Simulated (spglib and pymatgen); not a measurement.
# Tm5Ru2: one structure

The cell below is in an arbitrary setting: basis, origin, orientation and order of atoms are not standard.

```cif
data_Ru4Tm10
_chemical_formula_sum 'Ru4 Tm10'
_space_group_name_H-M_alt 'P 1'
_space_group_IT_number 1
_cell_length_a 6.24079
_cell_length_b 8.36665
_cell_length_c 10.40861
_cell_angle_alpha 60.051
_cell_angle_beta 72.555
_cell_angle_gamma 111.898
loop_
_space_group_symop_operation_xyz
  'x, y, z'
loop_
_atom_site_label
_atom_site_type_symbol
_atom_site_fract_x
_atom_site_fract_y
_atom_site_fract_z
_atom_site_occupancy
Ru1 Ru 0.01750 0.88683 0.32935 1
Ru2 Ru 0.09232 0.38683 0.82935 1
Ru3 Ru 0.65926 0.17337 0.48201 1
Ru4 Ru 0.58444 0.67337 0.98201 1
Tm1 Tm 0.54526 0.25942 0.98972 1
Tm2 Tm 0.00656 0.28010 0.15568 1
Tm3 Tm 0.13150 0.80078 0.82164 1
Tm4 Tm 0.39998 0.30078 0.32164 1
Tm5 Tm 0.67020 0.78010 0.65568 1
Tm6 Tm 0.51334 0.41066 0.59016 1
Tm7 Tm 0.27678 0.75942 0.48972 1
Tm8 Tm 0.81726 0.14954 0.72120 1
Tm9 Tm 0.16342 0.64954 0.22120 1
Tm10 Tm 0.85950 0.91066 0.09016 1
```

Task: Determine the space group and list the independent atoms.

Result: Monoclinic, point group 2/m, Pearson symbol mS28; the primitive cell holds 14 atoms. Sites, in one of the equivalent choices of origin:

Space group C2/c (No. 15); a = 15.5260 Å, b = 6.2408 Å, c = 7.2418 Å, α = γ = 90.00°, β = 97.21°

```json
[
 {"atom": "Tm", "site": "8f", "symmetry": "1", "x": "0.0933", "y": "0.1158", "z": "0.4160"},
 {"atom": "Tm", "site": "8f", "symmetry": "1", "x": "0.2825", "y": "0.0769", "z": "0.1845"},
 {"atom": "Tm", "site": "4e", "symmetry": "2", "x": "0.0000", "y": "0.5818", "z": "0.2500"},
 {"atom": "Ru", "site": "8f", "symmetry": "1", "x": "0.1098", "y": "0.2874", "z": "0.0763"}
]
```

Structure: Materials Project mp-1104150, relaxed with DFT. (spglib and pymatgen; tolerance 0.01 Å.)
